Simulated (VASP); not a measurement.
# A VASP study of MgZnTe2 (revTPSS + D4): structure first, properties next, part 4 of 4

Wanted: the relaxed cell of MgZnTe2 and its properties. The cell is invented: it takes the structure of COD entry 9008673, MgSe (space group 225 there), with some of its atoms replaced by other elements, volume scaled by an estimate. It may not be a known or stable phase. The atoms of the start are displaced at random from the sites of a R-3m cell.

VASP 6.6.1; revTPSS with D4; plane waves and PAW (Te, Zn, Mg); invented cell.

So far. Step 4 (Density, ELF and potential (revTPSS + D4)): The pressure is -0.04 GPa and the largest force 0.009 eV/Å. Step 5 (Band structure (revTPSS + D4)): There is no gap at this level.

## (6) Density of states (revTPSS + D4)

A density of states needs more k-points than a total energy; ISMEAR = -5 takes tetrahedra, and LORBIT projects the states on the PAW spheres. The mesh is finer than in the run before.

Input file INCAR:

```
SYSTEM = MgZnTe2
PREC = Accurate
ENCUT = 400
EDIFF = 1E-06
NELM = 100
ISMEAR = -5
SIGMA = 0.05
LREAL = .FALSE.
ALGO = Normal
METAGGA = RTPSS
IVDW = 13
VDW_S6 = 1
VDW_S8 = 1.53089454
VDW_A1 = 0.44880597
VDW_A2 = 4.64042317
LASPH = .TRUE.
NBANDS = 27
LORBIT = 11
LWAVE = .FALSE.
LCHARG = .FALSE.
KPAR = 2
NEDOS = 2001
```

Input file POSCAR:

```
MgZnTe2
1.0
    3.4793114200     -2.0103983400      0.0000000000
    3.4793114200      2.0103983400      0.0000000000
   -2.3195011200      0.0000000000      6.6344103500
Te Zn Mg
2 1 1
Direct
    0.7476911280      0.7476911280      0.2395633050
    0.2540974420      0.2540974420      0.7625652770
    0.0007184720      0.0007184720      0.0011690340
    0.5013024380      0.5013024380      0.5010953840
```

Input file KPOINTS:

```
Automatic mesh
0
Gamma
10 10 5
0 0 0
```

Potentials, in the order of the species: Te, Zn and Mg (PBE family, release 64).

Started as:

```bash
> mpirun -np 2 vasp_std
```

What it wrote:

```text
[... set-up lines as in an earlier step ...]
 entering main loop
       N       E                     dE             d eps       ncg     rms          rms(c)
DAV:   1     0.174992501002E+03    0.17499E+03   -0.98479E+03  7614   0.847E+02
DAV:   2     0.444716228333E+02   -0.13052E+03   -0.12203E+03  8251   0.219E+02
DAV:   3     0.306824469456E+02   -0.13789E+02   -0.13526E+02 10106   0.777E+01
DAV:   4     0.303068211307E+02   -0.37563E+00   -0.37508E+00  9545   0.120E+01
DAV:   5     0.302970851016E+02   -0.97360E-02   -0.97390E-02 10833   0.203E+00    0.763E+00
DAV:   6     0.316122805662E+02    0.13152E+01   -0.11213E+01  7653   0.364E+01    0.434E+00
DAV:   7     0.316443028437E+02    0.32022E-01   -0.76985E-01  9561   0.526E+00    0.247E+00
DAV:   8     0.316329125050E+02   -0.11390E-01   -0.12184E-01  8399   0.191E+00    0.120E+00
DAV:   9     0.316346757090E+02    0.17632E-02   -0.72291E-03  8966   0.470E-01    0.657E-01
DAV:  10     0.316364217372E+02    0.17460E-02   -0.97749E-03  8803   0.628E-01    0.130E-01
DAV:  11     0.316366668411E+02    0.24510E-03   -0.17990E-03  8646   0.374E-01    0.702E-02
DAV:  12     0.316365630897E+02   -0.10375E-03   -0.21473E-04  8626   0.706E-02    0.321E-02
DAV:  13     0.316365715615E+02    0.84719E-05   -0.14545E-05  9056   0.311E-02    0.975E-03
DAV:  14     0.316365658167E+02   -0.57448E-05   -0.36348E-07  5742   0.544E-03    0.650E-03
DAV:  15     0.316365656520E+02   -0.16468E-06   -0.23323E-07  4604   0.264E-03
   1 F= 0.29912247E+02 E0= 0.29912247E+02  d E =0.000000E+00
 -----------------------------------------------------------------------------
|                                                                             |
|           W    W    AA    RRRRR   N    N  II  N    N   GGGG   !!!           |
|           W    W   A  A   R    R  NN   N  II  NN   N  G    G  !!!           |
|           W    W  A    A  R    R  N N  N  II  N N  N  G       !!!           |
|           W WW W  AAAAAA  RRRRR   N  N N  II  N  N N  G  GGG   !            |
|           WW  WW  A    A  R   R   N   NN  II  N   NN  G    G                |
|           W    W  A    A  R    R  N    N  II  N    N   GGGG   !!!           |
|                                                                             |
|     Tetrahedron method does not include variations of the Fermi             |
|     occupations, so forces and stress will be inaccurate. We suggest        |
|     using a different smearing scheme ISMEAR = 1 or 2 for metals in         |
|     relaxations.                                                            |
|                                                                             |
 -----------------------------------------------------------------------------
```

The job ended after 4.5 min (2 MPI ranks of Intel Xeon Platinum 8488C (Sapphire Rapids), shared host; peak memory 0.73 GiB).

Parts of OUTCAR (step 6):

```text
   k-points           NKPTS =    141   k-points in BZ     NKDIM =    141   number of bands    NBANDS=     27

   NELECT =      26.0000    total number of electrons

 E-fermi :   5.5056

 k-point     1 :       0.0000    0.0000    0.0000
  band No.  band energies     occupation
    ...
      9       5.2199      2.00000
     10       5.2275      2.00000
     11       5.3092      2.00000
     12       5.3965      2.00000
     13       5.4000      1.99794
     14       7.5995      0.00000
     15       8.7213      0.00000
     16       9.6858      0.00000
     17       9.7019      0.00000
     18      11.4073      0.00000
    ...

  DFT-D4 for vdW energy calculation

  Edisp (eV):   -1.72432

  Total      -0.04012    -0.03504    -0.01814     0.00000     0.00000     0.00224
  in kB      -0.69258    -0.60493    -0.31308     0.00000     0.00000     0.03866
  external pressure =       -0.54 kB  Pullay stress =        0.00 kB

 POSITION                                       TOTAL-FORCE (eV/Angst)
 -----------------------------------------------------------------------------------
      4.64723      0.00000      1.58936         0.006999      0.000000     -0.000119
     -0.00060      0.00000      5.05917        -0.002418      0.000000      0.001524
      0.00229      0.00000      0.00776         0.004608      0.000000     -0.001892
      2.32608      0.00000      3.32447        -0.009188      0.000000      0.000487
 -----------------------------------------------------------------------------------
    total drift:                                0.000486      0.000000      0.000573

  FREE ENERGIE OF THE ION-ELECTRON SYSTEM (eV)
  ---------------------------------------------------
  free  energy   TOTEN  =        29.9122471429 eV

  energy  without entropy=       29.9122471429  energy(sigma->0) =       29.91224714

[... 6 parts as in an earlier step ...]

[... 10 further parts left out ...]
```

With tetrahedra the forces and stress of a metal are not exact derivatives of the energy.

Numbers from this step:

* SCF cycles: 15
* irreducible k-points: 141
* Fermi energy: 5.506 eV
* pressure: -0.05369 GPa
* DOS at the Fermi level: 0.7728 states/eV/cell

The density of states has structure finer than the step of the table below, so its rows give means over 1 eV, whole bins alone (the curve runs from -12.0 to 6.33 eV). Peaks (eV: height): total -10.6: 7.17, -7.3: 49.2; Te p -4.6: 0.775, -2.3: 1.02, -1.8: 1.03, -0.5: 1.26; Zn d -7.3: 45.7; Te s -10.6: 4.63.

States under -12.0 eV and over 6.3 eV are left out. The density of states by energy, zero at the Fermi level; means over each step; values in states/eV/cell:

```tsv
energy (eV)	total	Te p	Zn d	Te s
-11	3.24	0.00750	0.0769	2.02
-10	0.0270	5.2e-6	0.00123	0.0175
-9	0	0	0	0
-8	0	0	0	0
-7	10.0	0.0911	9.42	0.0464
-6	0.357	0.0759	0.0275	0.00564
-5	2.15	0.515	0.0782	0.0680
-4	1.46	0.413	0.0430	0.0478
-3	2.04	0.652	0.0378	0.0444
-2	2.50	0.918	0.0521	0.0298
-1	2.63	1.14	0.0767	0.0180
0	1.06	0.464	0.0279	0.0101
1	0.702	0.0856	0.00479	0.0182
2	0.939	0.144	0.00663	0.0176
3	1.48	0.123	0.0160	0.0502
4	1.91	0.105	0.0248	0.0931
5	3.25	0.219	0.0347	0.0905
```

The finer mesh and the other smearing move the Fermi level by -0.05 eV from the 7×7×4 run, one measure of the sampling error in the zero of the bands above. Of the states within 0.3 eV of the Fermi level, the largest shares in the PAW spheres are Te p 44 %. The rest lies in smaller channels or between the spheres.

## (7) Results

```
relaxed volume                                                           : 23.20 Å³/atom
relaxed conventional cell a, b, c                                        : 4.018, 4.018, 19.903 Å; angles 90.0, 90.0, 120.0°
space group after relaxing, within 0.02 Å (lengths above averaged to it) : R-3m (No. 166)
band gap                                                                 : none, a metal
DOS at the Fermi level                                                   : 0.773 states/eV/cell
```

In words: With revTPSS + D4, MgZnTe2 relaxes to 23.20 Å³/atom in space group R-3m and comes out as a metal. Band structure (revTPSS + D4): Of the bands kept, 2 cross the Fermi level on this path. Spin-orbit coupling is left out, and with elements this heavy it would split and shift bands near the Fermi level. The k-sampling is coarse for a metal, so the Fermi level, pressures and the shape of the cell carry errors. No search among competing phases was made. All values are for a static lattice at zero temperature.

[Lines on the potential files, build, host, timing and source positions are cut from VASP's logs without a mark.]

[Logs are printed without paths, hosts, clocks, repeated set-up lines and the standing remarks that a program may print on its own settings, such as how far it seeks lower states.]

[Hosts, paths, dates, database ids (printed as entryN), source tags and the programs' standing remarks are cut or masked in the printed files.]

[A measured line is paired with the nearest computed mode of its activity, which favours agreement.]

[In band tables of VASP the shares of atoms and orbitals are scaled to a sum of 1 inside the atoms' spheres.]
